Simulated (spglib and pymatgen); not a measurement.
# TlS in R-3m

Space group R-3m, hexagonal axes (No. 166); a = b = 4.0027 Å, c = 21.9106 Å, α = β = 90.00°, γ = 120.00°

```csv
atom,site,symmetry,x,y,z
Tl,3a,-3m,0.0000,0.0000,0.0000
Tl,3b,-3m,0.0000,0.0000,0.5000
S,6c,3m,0.0000,0.0000,0.2649
```

Task: What layers does a cut along (001) meet, and what is the surface unit cell?

Result: Surface mesh 4.003 Å × 4.003 Å, angle 120.0°, area 13.87 Å². The stacking repeats (up to a lateral shift) every 7.304 Å. Layers (atoms within 0.1 Å grouped), per mesh:

| layer | height (Å) | atoms | gap to next (Å) |
|---|---|---|---|
| 1 | 0.00 | S | 1.50 |
| 2 | 1.50 | Tl | 1.50 |
| 3 | 3.00 | S | 2.15 |
| 4 | 5.15 | Tl | 2.15 |

Coordinates from mp-998912 of the Materials Project (computed, not measured). (spglib and pymatgen; tolerance 0.01 Å.)
